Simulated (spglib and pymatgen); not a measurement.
Space group Cmcm (No. 63); a = 4.2152 Å, b = 16.0896 Å, c = 10.9934 Å, α = 90.00°, β = 90.00°, γ = 90.00°

| atom | site | symmetry | x | y | z |
|---|---|---|---|---|---|
| Cs | 4c | m2m | 0.0000 | 0.2586 | 0.2500 |
| Dy | 4a | 2/m.. | 0.0000 | 0.0000 | 0.0000 |
| Zn | 4c | m2m | 0.0000 | 0.5399 | 0.2500 |
| Se | 8f | m.. | 0.0000 | 0.6170 | 0.0582 |
| Se | 4c | m2m | 0.0000 | 0.0544 | 0.7500 |

Problem. How many optical modes are there at Γ, of which symmetry, and which show in IR and Raman spectra?

Solution. Point group mmm, 12 atoms in the primitive cell, 36 modes. Γ = 5Ag + 4B1g + B2g + 5B3g + 2Au + 7B1u + 7B2u + 5B3u. Acoustic: B1u + B2u + B3u. IR active: 6B1u + 6B2u + 4B3u. Raman active: 5Ag + 4B1g + B2g + 5B3g. Silent: 2Au. (Labels as in phonopy's character tables, standard setting.)

Coordinates from mp-1102146 of the Materials Project (computed, not measured). Worked out with spglib and pymatgen to 0.01 Å.
